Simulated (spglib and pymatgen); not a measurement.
# Nd3Si6N11 in P4bm

Space group P4bm (No. 100); a = b = 10.0813 Å, c = 4.8573 Å, α = β = γ = 90.00°

```csv
atom,site,symmetry,x,y,z
Nd,4c,..m,0.3181,0.1819,0.0044
Nd,2a,4..,0.0000,0.0000,0.9881
Si,4c,..m,0.1174,0.3826,0.0422
Si,8d,1,0.0790,0.2091,0.5317
N,8d,1,0.1795,0.0797,0.6430
N,2b,2.mm,0.0000,0.5000,0.0713
N,8d,1,0.0762,0.2296,0.1787
N,4c,..m,0.1533,0.3467,0.6959
```

### Question
Generate every atomic position in the conventional cell.

### Answer
40 atoms, in fractional coordinates:

```tsv
atom	x	y	z
Nd	0.1819	0.6819	0.0044
Nd	0.3181	0.1819	0.0044
Nd	0.6819	0.8181	0.0044
Nd	0.8181	0.3181	0.0044
Nd	0.0000	0.0000	0.9881
Nd	0.5000	0.5000	0.9881
Si	0.1174	0.3826	0.0422
Si	0.3826	0.8826	0.0422
Si	0.6174	0.1174	0.0422
Si	0.8826	0.6174	0.0422
Si	0.0790	0.2091	0.5317
Si	0.2091	0.9210	0.5317
Si	0.2909	0.4210	0.5317
Si	0.4210	0.7091	0.5317
Si	0.5790	0.2909	0.5317
Si	0.7091	0.5790	0.5317
Si	0.7909	0.0790	0.5317
Si	0.9210	0.7909	0.5317
N	0.0797	0.8205	0.6430
N	0.1795	0.0797	0.6430
N	0.3205	0.5797	0.6430
N	0.4203	0.3205	0.6430
N	0.5797	0.6795	0.6430
N	0.6795	0.4203	0.6430
N	0.8205	0.9203	0.6430
N	0.9203	0.1795	0.6430
N	0.0000	0.5000	0.0713
N	0.5000	0.0000	0.0713
N	0.0762	0.2296	0.1787
N	0.2296	0.9238	0.1787
N	0.2704	0.4238	0.1787
N	0.4238	0.7296	0.1787
N	0.5762	0.2704	0.1787
N	0.7296	0.5762	0.1787
N	0.7704	0.0762	0.1787
N	0.9238	0.7704	0.1787
N	0.1533	0.3467	0.6959
N	0.3467	0.8467	0.6959
N	0.6533	0.1533	0.6959
N	0.8467	0.6533	0.6959
```

Structure: Materials Project mp-1209932, relaxed with DFT. Worked out with spglib and pymatgen to 0.01 Å.
